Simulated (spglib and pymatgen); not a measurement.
## YP5 structure problem

```cif
data_P10Y2
_chemical_formula_sum 'Y2 P10'
_space_group_name_H-M_alt 'P21/m'
_space_group_IT_number 11
_space_group_name_Hall '-P 2yb'
_cell_length_a 4.96864
_cell_length_b 9.40490
_cell_length_c 5.35912
_cell_angle_alpha 90.000
_cell_angle_beta 102.273
_cell_angle_gamma 90.000
loop_
_space_group_symop_operation_xyz
  'x, y, z'
  '-x, -y, -z'
  '-x, y+1/2, -z'
  'x, -y+1/2, z'
loop_
_atom_site_label
_atom_site_type_symbol
_atom_site_symmetry_multiplicity
_atom_site_Wyckoff_symbol
_atom_site_fract_x
_atom_site_fract_y
_atom_site_fract_z
_atom_site_occupancy
Y1 Y 2 e 0.00329 0.75000 0.34738 1
P1 P 2 e 0.71884 0.25000 0.10639 1
P2 P 4 f 0.38566 0.09196 0.04578 1
P3 P 4 f 0.28886 0.02893 0.40276 1
```

Q: List the strongest reflections for Cu Kα radiation (λ = 1.54184 Å).

A: Simulated powder pattern, Cu Kα, λ = 1.54184 Å (kinematic, ideal powder, no thermal factors, no anomalous dispersion; the 30 strongest lines at most, above 1 %, up to 2θ = 90°):

```tsv
2θ (°)	I/Imax (%)	hkl
19.40	20	(011)
22.16	21	(-1 0 1)
24.12	52	(-1 1 1)
26.39	100	(120)
27.58	46	(101)
29.20	52	(111)
29.27	61	(-1 2 1)
33.31	32	(031)
34.04	39	(130)
35.32	33	(-1 0 2)
35.59	49	(012)
38.28	21	(040)
38.62	17	(-2 1 1)
40.06	21	(131)
41.88	25	(220)
42.13	22	(041)
42.19	15	(-2 2 1)
42.73	21	(140)
43.70	13	(112)
45.12	21	(032)
45.43	20	(211)
45.97	33	(-1 3 2)
46.29	14	(-2 1 2)
47.64	25	(-2 3 1)
48.59	29	(221)
56.61	16	(151)
56.90	13	(300)
61.73	17	(-2 2 3)
63.51	22	(123)
80.32	11	(072)
```

Structure: Materials Project mp-9854, relaxed with DFT. Worked out with spglib and pymatgen to 0.01 Å.
